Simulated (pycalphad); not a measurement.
# Phase fractions of Mg-48.7Zn (at.%)

Source of the numbers: pycalphad with the COST 507 light-alloy database (1999); pressure 1 atm. The data set is of 1999 and partly superseded. Amounts are mole fractions of atoms.

```tsv
T (K)	liquid	LAVES_C14	MG2ZN3	MGZN	MG7ZN3	hcp
825	1.000	-	-	-	-	-
775	0.812	0.188	-	-	-	-
725	0.642	0.358	-	-	-	-
675	0.438	-	0.562	-	-	-
625	0.376	-	0.624	-	-	-
575	-	-	-	0.933	-	0.067
525	-	-	-	…	-	…
475	-	-	-	0.935	-	0.065
425	-	-	-	0.936	-	0.064
375	-	-	-	0.936	-	0.064
```

Question: What belongs in the gaps?

Answer: 
- 525, MGZN: 0.934
- 525, hcp: 0.066

Database names, with the compositions (at.%) that they take in these runs: LAVES_C14: Zn 66 Mg 34; MG2ZN3: Zn 60 Mg 40; MGZN: Zn 52 Mg 48; MG7ZN3: Mg 72 Zn 28.
